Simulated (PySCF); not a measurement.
Gas-phase reaction: MoO2(OH)2 + 6 F2 → MoF6 + H2O + 3 F2O

Energies from PySCF, thermal terms from the rigid-rotor harmonic-oscillator model, ideal gas at 1 bar. † marks an energy on the PBE0/def2-TZVP geometry and frequencies. MP2 freezes the core. All species are closed-shell singlets. Mo: scalar-relativistic def2 core potential, no spin-orbit coupling. No R ln 2 is added for the mirror-image form of MoO2(OH)2. MP2 isn't extrapolated to the basis-set limit; its ΔH°(298 K) is -766.4 kJ in def2-SVP and -812.4 kJ in def2-TZVPP. The harmonic model lacks anharmonicity and excited electronic states, which grow with temperature; levels with a mode under 35 cm⁻¹ are left out. Soft modes under 120 cm⁻¹ make the harmonic entropy rough for MoF6.

```
level               ΔE electronic, kJ  ΔH°(298 K), kJ  ΔS°(298 K), J/K  ΔG°(800 K), kJ
------------------  -----------------  --------------  ---------------  --------------
M06-2X/def2-TZVP†                -906            -899             -265            -687
MP2/def2-SVP†                    -774            -766             -265            -554
PBE/def2-TZVP†                   -964            -956             -265            -744
PBE0/def2-QZVP†                  -977            -970             -265            -758
r2SCAN/def2-TZVP†               -1011           -1004             -265            -792
LDA/def2-TZVP†                  -1098           -1091             -265            -879
ωB97X-V/def2-TZVP†               -946            -939             -265            -727
```
ΔH° is lowest at LDA/def2-TZVP† and highest at MP2/def2-SVP†. No reference value is set beside these.
